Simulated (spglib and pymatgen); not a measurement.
An unreduced description of a crystal follows.

```cif
data_As4F24Hg8
_chemical_formula_sum 'As4 F24 Hg8'
_space_group_name_H-M_alt 'P 1'
_space_group_IT_number 1
_cell_length_a 15.98228
_cell_length_b 11.35125
_cell_length_c 9.96508
_cell_angle_alpha 90.000
_cell_angle_beta 128.219
_cell_angle_gamma 135.254
loop_
_space_group_symop_operation_xyz
  'x, y, z'
loop_
_atom_site_label
_atom_site_type_symbol
_atom_site_fract_x
_atom_site_fract_y
_atom_site_fract_z
_atom_site_occupancy
As1 As 0.92619 0.11872 0.08724 1
As2 As 0.92619 0.02092 0.58724 1
As3 As 0.91899 0.51372 0.74544 1
As4 As 0.91899 0.61152 0.24544 1
F1 F 0.93809 0.88432 0.55814 1
F2 F 0.91829 0.96052 0.11674 1
F3 F 0.19319 0.76612 0.92674 1
F4 F 0.10309 0.32212 0.40644 1
F5 F 0.92689 0.67192 0.71594 1
F6 F 0.20429 0.32272 0.77254 1
F7 F 0.10309 0.17132 0.90644 1
F8 F 0.74209 0.31032 0.42624 1
F9 F 0.64089 0.30972 0.06014 1
F10 F 0.20429 0.37312 0.27254 1
F11 F 0.75119 0.91612 0.76924 1
F12 F 0.91829 0.16332 0.61674 1
F13 F 0.64089 0.25932 0.56014 1
F14 F 0.90709 0.74812 0.27454 1
F15 F 0.93809 0.27912 0.05814 1
F16 F 0.65199 0.72492 0.40594 1
F17 F 0.09399 0.75892 0.56344 1
F18 F 0.92689 0.46912 0.21594 1
F19 F 0.90709 0.35332 0.77454 1
F20 F 0.19319 0.90752 0.42674 1
F21 F 0.74209 0.46112 0.92624 1
F22 F 0.75119 0.87352 0.26924 1
F23 F 0.09399 0.71632 0.06344 1
F24 F 0.65199 0.86632 0.90594 1
Hg1 Hg 0.42199 0.28992 0.28744 1
Hg2 Hg 0.40609 0.39662 0.78404 1
Hg3 Hg 0.40609 0.70282 0.28404 1
Hg4 Hg 0.42319 0.79112 0.04524 1
Hg5 Hg 0.43909 0.92962 0.54864 1
Hg6 Hg 0.42199 0.84132 0.78744 1
Hg7 Hg 0.42319 0.34252 0.54524 1
Hg8 Hg 0.43909 0.23582 0.04864 1
```

### Question
What is the symmetry of this crystal? Give space group, standard cell and sites.

### Answer
Monoclinic, point group 2/m, Pearson symbol mP36; the primitive cell holds 36 atoms. Sites, in one of the equivalent choices of origin:

Space group P2₁/c (No. 14); a = 5.3685 Å, b = 11.3513 Å, c = 9.9651 Å, α = 90.00°, β = 90.83°, γ = 90.00°

```
atom  site  symmetry       x       y       z
----  ----  --------  ------  ------  ------
Hg      4e         1  0.0165  0.9031  0.3842
Hg      4e         1  0.0006  0.4743  0.3717
As      4e         1  0.5036  0.2011  0.3327
F       4e         1  0.2294  0.1793  0.2398
F       4e         1  0.2183  0.7248  0.0745
F       4e         1  0.3286  0.2287  0.4757
F       4e         1  0.6805  0.1746  0.1904
F       4e         1  0.4957  0.3514  0.2953
F       4e         1  0.5155  0.0526  0.3737
```

Coordinates from mp-540925 of the Materials Project (computed, not measured). Worked out with spglib and pymatgen to 0.01 Å.
